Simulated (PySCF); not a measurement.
Gas-phase reaction: 2 Sb + 3 Cl₂ → 2 SbCl₃

Method: PySCF energies (xtb for GFN2) plus ideal-gas RRHO corrections (1 bar). † marks an energy on the PBE0/def2-TZVP geometry and frequencies; other levels use their own. CCSD(T) freezes the core. Open shells (unrestricted): Sb (multiplicity 4); the rest are closed-shell singlets. GFN2 has no spin-polarisation term. B3LYP is the form with VWN-RPA correlation. Sb: scalar-relativistic def2 core potential, no spin-orbit coupling. CCSD(T) isn't extrapolated to the basis-set limit; its ΔH°(298 K) is -1015.9 kJ in def2-SVP and -1113.1 kJ in def2-TZVPP. The harmonic model lacks anharmonicity and excited electronic states, which grow with temperature; levels with a mode under 35 cm⁻¹ are left out. Soft modes under 120 cm⁻¹ make the harmonic entropy rough for SbCl₃.

ΔH° and ΔS° at 298 K: B3LYP/def2-TZVP† -1164 kJ, -350 J/K; CCSD(T)/def2-SVP† -1016 kJ, -350 J/K; GFN2-xTB -1249 kJ, -337 J/K; M06-2X/def2-TZVP† -1072 kJ, -350 J/K; PBE0/def2-QZVP† -1170 kJ, -350 J/K; PBE0/def2-TZVP -1163 kJ, -350 J/K.

With the heat capacities included, give log10 K (1 bar) at 800, 1000, 1600, 1800, 2500 K from B3LYP/def2-TZVP†, CCSD(T)/def2-SVP†, GFN2-xTB, M06-2X/def2-TZVP†, PBE0/def2-QZVP†, PBE0/def2-TZVP.


```csv
T (K),B3LYP/def2-TZVP†,CCSD(T)/def2-SVP†,GFN2-xTB,M06-2X/def2-TZVP†,PBE0/def2-QZVP†,PBE0/def2-TZVP
800,57.9,48.3,64.1,51.9,58.3,57.9
1000,42.8,35.1,47.9,38.0,43.2,42.8
1600,20.3,15.4,23.7,17.3,20.5,20.2
1800,16.1,11.8,19.3,13.4,16.3,16.1
2500,6.8,3.7,9.3,4.9,7.0,6.8
```
